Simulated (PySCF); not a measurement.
Gas-phase reaction: B2H6 + 4 BF3 → 6 BHF2

Method: PySCF energies plus ideal-gas RRHO corrections (1 bar). † marks an energy on the PBE0/def2-TZVP geometry and frequencies; other levels use their own. MP2 and CCSD(T) freeze the core. 6-31G* has spherical d functions here. All species are closed-shell singlets. B3LYP is the form with VWN-RPA correlation. MP2 isn't extrapolated to the basis-set limit; its ΔH°(298 K) is 93.8 kJ in def2-SVP and 91.2 kJ in def2-TZVPP. CCSD(T) isn't extrapolated to the basis-set limit; its ΔH°(298 K) is 88.1 kJ in def2-SVP and 89.6 kJ in def2-TZVPP. The harmonic model lacks anharmonicity and excited electronic states, which grow with temperature; levels with a mode under 35 cm⁻¹ are left out.

```csv
level,"ΔE electronic, kJ","ΔH°(298 K), kJ","ΔS°(298 K), J/K","ΔG°(2000 K), kJ"
B3LYP/6-31G*,79,72,217,-337
CCSD(T)/def2-TZVPP†,98,90,216,-320
M06-2X/def2-TZVP†,108,100,216,-310
MP2/def2-SVP†,102,94,216,-316
PBE0/def2-QZVP†,117,108,216,-301
ωB97M-V/def2-TZVP†,98,89,216,-321
```
ΔH° is lowest at B3LYP/6-31G* and highest at PBE0/def2-QZVP†. No reference value is set beside these.
